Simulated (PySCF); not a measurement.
SMILES C=[CH][Ga]([O]C)[O]CC (C₅H₁₁GaO₂), GFN2-xTB optimised geometry.

```
19

Ga    -0.19     0.45     0.00
C     -1.37     2.11     0.00
C     -2.69     2.02     0.06
H     -0.87     3.07    -0.04
H     -3.32     2.89     0.08
H     -3.19     1.06     0.11
O      1.56     0.45     0.00
C      2.72     1.25     0.05
H      2.48     2.32     0.16
H      3.32     0.95     0.91
H      3.30     1.11    -0.86
O     -0.68    -1.23     0.08
C     -1.80    -2.02    -0.23
C     -2.31    -1.81    -1.65
H     -1.49    -3.07    -0.10
H     -2.62    -1.83     0.49
H     -1.51    -2.03    -2.35
H     -3.16    -2.45    -1.85
H     -2.60    -0.76    -1.78
```

Density from B3LYP/def2-SVP (PySCF 2.14.0) at that geometry.

Minimum of the electron density along straight lines between bonded atoms, close to the bond critical point (lines longer than 1.1 times the sum of covalent radii, or with two minima, are not listed):

| bond | length / Å | ρ at the minimum / e bohr⁻³ | ∇²ρ there / e bohr⁻⁵ | position (fraction from the first atom) |
|---|---|---|---|---|
| Ga1–C2 | 2.038 | 0.103 | 0.12 | 0.47 |
| C2–C3 | 1.319 | 0.349 | -0.96 | 0.50 |
| C2–H4 | 1.084 | 0.279 | -1.05 | 0.63 |
| C3–H5 | 1.082 | 0.282 | -1.08 | 0.63 |
| C3–H6 | 1.082 | 0.283 | -1.08 | 0.63 |
| Ga1–O7 | 1.745 | 0.133 | 0.93 | 0.48 |
| O7–C8 | 1.409 | 0.251 | -0.40 | 0.66 |
| C8–H9 | 1.094 | 0.280 | -1.05 | 0.63 |
| C8–H10 | 1.094 | 0.281 | -1.07 | 0.63 |
| C8–H11 | 1.094 | 0.281 | -1.07 | 0.63 |
| Ga1–O12 | 1.752 | 0.132 | 0.91 | 0.48 |
| O12–C13 | 1.407 | 0.254 | -0.40 | 0.66 |
| C13–C14 | 1.524 | 0.251 | -0.60 | 0.50 |
| C13–H15 | 1.098 | 0.281 | -1.06 | 0.63 |
| C13–H16 | 1.098 | 0.280 | -1.04 | 0.63 |
| C14–H17 | 1.088 | 0.277 | -1.02 | 0.63 |
| C14–H18 | 1.087 | 0.276 | -1.01 | 0.62 |
| C14–H19 | 1.091 | 0.274 | -0.99 | 0.62 |
